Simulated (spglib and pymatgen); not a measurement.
Here is the system:

```
CELL_PARAMETERS angstrom
      4.24162    -5.54976     0.00000
      4.24162     5.54976     0.00000
      0.00000     0.00000     7.22910
ATOMIC_POSITIONS crystal
  Sm 0.62350 0.62350 0.50000
  Sm 0.37650 0.37650 0.00000
  P  0.83530 0.18670 0.95550
  P  0.16470 0.81330 0.45550
  P  0.18670 0.83530 0.04450
  P  0.81330 0.16470 0.54450
  P  0.24930 0.24930 0.50000
  P  0.75070 0.75070 0.00000
  O  0.32740 0.36780 0.66970
  O  0.67260 0.63220 0.16970
  O  0.36780 0.32740 0.33030
  O  0.63220 0.67260 0.83030
  O  0.87430 0.12570 0.75000
  O  0.12570 0.87430 0.25000
  O  0.71240 0.32520 0.53660
  O  0.28760 0.67480 0.03660
  O  0.32520 0.71240 0.46340
  O  0.67480 0.28760 0.96340
  O  0.97110 0.75250 0.95500
  O  0.02890 0.24750 0.45500
  O  0.75250 0.97110 0.04500
  O  0.24750 0.02890 0.54500
  O  0.96990 0.71650 0.53860
  O  0.03010 0.28350 0.03860
  O  0.71650 0.96990 0.46140
  O  0.28350 0.03010 0.96140
```

Question: Find the space group, the conventional cell and the occupied Wyckoff positions.

Answer: Orthorhombic, point group 222, Pearson symbol oS52; the primitive cell holds 26 atoms. Sites, in one of the equivalent choices of origin:

Space group C222₁ (No. 20); a = 8.4832 Å, b = 11.0995 Å, c = 7.2291 Å, α = β = γ = 90.00°

| atom | site | symmetry | x | y | z |
|---|---|---|---|---|---|
| Sm | 4a | 2.. | 0.3765 | 0.0000 | 0.0000 |
| P | 8c | 1 | 0.0110 | 0.8243 | 0.0445 |
| P | 4a | 2.. | 0.7507 | 0.0000 | 0.0000 |
| O | 8c | 1 | 0.1524 | 0.4798 | 0.1697 |
| O | 4b | .2. | 0.0000 | 0.1257 | 0.7500 |
| O | 8c | 1 | 0.4812 | 0.1936 | 0.0366 |
| O | 8c | 1 | 0.1382 | 0.1093 | 0.4550 |
| O | 8c | 1 | 0.1568 | 0.1267 | 0.0386 |

Coordinates from mp-1208698 of the Materials Project (computed, not measured). Analysis: spglib and pymatgen, 0.01 Å.
